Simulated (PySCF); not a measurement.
Gas-phase reaction: GeH3 + C3H6 (propylene) → GeH2 + C3H7 (n-propyl)

Method: PySCF energies plus ideal-gas RRHO corrections (1 bar). † marks an energy on the PBE0/def2-TZVP geometry and frequencies; other levels use their own. 6-31G* has spherical d functions here. Open shells (unrestricted): GeH3 (multiplicity 2), C3H7 (n-propyl) (multiplicity 2); the rest are closed-shell singlets. Ge: all electrons, no relativistic terms. GeH3, GeH2: computed as isolated molecules; such fragments, hydroxides, amides, oligomers or adducts are transient or little studied in the gas.

PBE0/def2-SVP† gives ΔH°(298 K) = 104 kJ.

Question: What do HF/def2-TZVP†, HF/6-31G*, r2SCAN/def2-TZVP† give?

Answer: HF/def2-TZVP†: 89 kJ; HF/6-31G*: 75 kJ; r2SCAN/def2-TZVP†: 112 kJ. For scale, ΔH°(298 K) is 104 kJ at this level, 106 kJ at ωB97M-V/def2-TZVP†, and runs from 34 to 131 kJ over the 19 levels computed.
